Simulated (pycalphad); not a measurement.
CALPHAD calculation (pycalphad, COST 507 light-alloy database (1999)), 1 atm. These are 1990s assessments: newer ones move some temperatures and phases. Amounts are mole fractions of atoms.

Problem. Give the equilibrium state of Mg-0.21Al-5.26Cu (at.%) at 402 °C.

Solution. hcp, fraction 0.846, with 0.04 Al, 0.02 Cu at.%; CUMG2, fraction 0.145, with no Al, 33.3 Cu at.%; LAVES_C15, fraction 0.009, with 19.8 Al, 46.7 Cu at.%.

Problem. Give the equilibrium state of Mg-0.21Al-5.26Cu (at.%) at 502 °C.

Solution. hcp, fraction 0.649, with 0.04 Al, 0.05 Cu at.%; liquid, fraction 0.351, with 0.52 Al, 14.9 Cu at.%.

Database names, with the compositions (at.%) that they take in these runs: CUMG2: Mg 67 Cu 33; LAVES_C15: Cu 45-47 Mg 33 Al 19-22. An entry "none" or "no" means that the model of the phase leaves that element out.
